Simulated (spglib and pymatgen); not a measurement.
```cif
data_Ba2Nb2S6
_chemical_formula_sum 'Ba2 Nb2 S6'
_space_group_name_H-M_alt 'P63/mmc'
_space_group_IT_number 194
_space_group_name_Hall '-P 6c 2c'
_cell_length_a 6.95266
_cell_length_b 6.95266
_cell_length_c 5.73583
_cell_angle_alpha 90.000
_cell_angle_beta 90.000
_cell_angle_gamma 120.000
loop_
_atom_site_label
_atom_site_type_symbol
_atom_site_symmetry_multiplicity
_atom_site_Wyckoff_symbol
_atom_site_fract_x
_atom_site_fract_y
_atom_site_fract_z
_atom_site_occupancy
Ba1 Ba 2 d 0.66667 0.33333 0.25000 1
Nb1 Nb 2 a 0.00000 0.00000 0.00000 1
S1 S 6 h 0.17037 0.34074 0.25000 1
```

Question: Do the factor-group analysis of the Γ-point phonons.

Answer: Point group 6/mmm, 10 atoms in the primitive cell, 30 modes. Γ = A1g + A2g + 2B1g + E1g + 3E2g + 3A2u + B1u + 2B2u + 4E1u + 2E2u. Acoustic: A2u + E1u. IR active: 2A2u + 3E1u. Raman active: A1g + E1g + 3E2g. Silent: A2g + 2B1g + B1u + 2B2u + 2E2u. (Labels as in phonopy's character tables, standard setting.)

Structure: Materials Project mp-35143, relaxed with DFT. Worked out with spglib and pymatgen to 0.01 Å.
